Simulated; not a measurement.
DFT, PBE, plane waves, the program's default PAW files: Cu(111) slab of 6 layers, 1x1, C adatom, atoms displaced (Cu6C), unrelaxed, 7 atoms. Basis and mesh were picked for this test and aren't claimed converged.

```
Property                                                  Result
------------------------------  --------------------------------
cell                            2.56, 2.56, 22.04 Å; 90, 90, 60°
distance to the nearest atom                      2.12 to 2.53 Å
task                                                single point
k mesh                                                   10×10×1
hamiltonian.xc                                               pbe
kind of files                                                paw
scf.occupations.method                               fermi_dirac
scf.occupations.width                                     0.1 eV
scf.initial_density.chi_scale                                0.1
output.forces                                               true
binding of workers (--pin)                                   off
k-point pools (--kpoint-pools)                                 1
memory maximum (--max-ram)                                  8GiB
accuracy                                        medium (default)
basis.precision                                   auto (default)
basis.xc_grid                                        2 (default)
scf.eigensolver.kind                              auto (default)
scf.convergence.dr2_threshold                    1e-07 (default)
scf.lower_state_search                           light (default)
k-points after symmetry                                       52
bands at the start                                            66
electrons                                                    118
plane waves at Γ                                            2479
cutoff (eV)                                                  420
FFT grid                                               18×18×150
symmetry operations                                            1
```

One run each.

All on 4 threads. Base settings, kept where nothing else is said: scf.mixing.algorithm = auto (default), scf.mixing.preconditioner = auto (default), scf.algorithm = auto (default) (scf.mixing.beta, scf.mixing.ndim, scf.mixing.q_tf not set). The settings tried:…
- scf.mixing.preconditioner = local_kerker
- scf.mixing.algorithm = broyden, scf.mixing.beta = 1
- scf.mixing.algorithm = broyden, scf.mixing.beta = 0.7
- scf.mixing.algorithm = broyden, scf.mixing.beta = 0.1
- scf.algorithm = direct_min
- scf.mixing.preconditioner = kerker
- scf.mixing.algorithm = broyden, scf.mixing.preconditioner = kerker, scf.mixing.q_tf = 1.5 1/Å
- scf.mixing.algorithm = broyden, scf.mixing.preconditioner = kerker
- scf.mixing.algorithm = broyden
- scf.mixing.algorithm = anderson
- scf.mixing.preconditioner = ldos
- scf.mixing.preconditioner = none
- scf.mixing.algorithm = anderson, scf.mixing.ndim = 1
- scf.mixing.ndim = 4
- scf.mixing.preconditioner = kerker_dos
- scf.mixing.algorithm = broyden, scf.mixing.preconditioner = kerker, scf.mixing.q_tf = 0.5 1/Å
- scf.mixing.algorithm = anderson, scf.mixing.ndim = 16
- scf.mixing.algorithm = anderson, scf.mixing.ndim = 4
- the base settings
- scf.mixing.algorithm = msr1
- scf.mixing.algorithm = broyden, scf.mixing.beta = 0.3
- scf.mixing.ndim = 16
- scf.mixing.algorithm = broyden, scf.mixing.preconditioner = none

Q: Name the extremes by SCF iterations (all cycles of the run, searches included): fewest, most, and any that don't converge.

A: Fewest SCF iterations (all cycles of the run, searches included): scf.algorithm = direct_min (10). Most among those that reach the base run's result: scf.mixing.algorithm = broyden, scf.mixing.preconditioner = kerker (55); scf.mixing.preconditioner = kerker (54); scf.mixing.algorithm = broyden, scf.mixing.beta = 0.1 (49). No count from: scf.mixing.algorithm = anderson, scf.mixing.ndim = 1 (unfinished when stopped at the time that we allowed, after 24 SCF iterations (all cycles of the run, searches included)). All the others converged.

| setting | SCF iterations (all cycles of the run, searches included) | applications of H to a band | end |
|---|---|---|---|
| scf.algorithm = direct_min | 10 | 597769 | converged |
| scf.mixing.ndim = 16 | 17 | 137627 | converged |
| the base settings | 18 | 146090 | converged |
| scf.mixing.algorithm = msr1 | 18 | 146090 | converged |
| scf.mixing.preconditioner = ldos | 18 | 146090 | converged |
| scf.mixing.ndim = 4 | 18 | 135245 | converged |
| scf.mixing.algorithm = broyden, scf.mixing.beta = 0.3 | 19 | 122586 | converged |
| scf.mixing.preconditioner = local_kerker | 23 | 283104 | converged |
| scf.mixing.algorithm = broyden | 27 | 266491 | converged |
| scf.mixing.algorithm = broyden, scf.mixing.beta = 1 | 27 | 266491 | converged |
| scf.mixing.algorithm = anderson, scf.mixing.ndim = 16 | 28 | 253471 | converged |
| scf.mixing.algorithm = anderson | 29 | 284556 | converged |
| scf.mixing.algorithm = broyden, scf.mixing.beta = 0.7 | 29 | 243355 | converged |
| scf.mixing.algorithm = broyden, scf.mixing.preconditioner = kerker, scf.mixing.q_tf = 0.5 1/Å | 33 | 407250 | converged |
| scf.mixing.preconditioner = none | 36 | 572575 | converged |
| scf.mixing.algorithm = broyden, scf.mixing.preconditioner = kerker, scf.mixing.q_tf = 1.5 1/Å | 36 | 261796 | converged |
| scf.mixing.algorithm = broyden, scf.mixing.preconditioner = none | 38 | 708329 | converged |
| scf.mixing.algorithm = anderson, scf.mixing.ndim = 4 | 43 | 467366 | converged |
| scf.mixing.preconditioner = kerker_dos | 47 | 275950 | converged |
| scf.mixing.algorithm = broyden, scf.mixing.beta = 0.1 | 49 | 347498 | converged |
| scf.mixing.preconditioner = kerker | 54 | 316096 | converged |
| scf.mixing.algorithm = broyden, scf.mixing.preconditioner = kerker | 55 | 347854 | converged |

An iteration's cost differs between solvers, so these counts don't give the time.

Keys are those of the program.
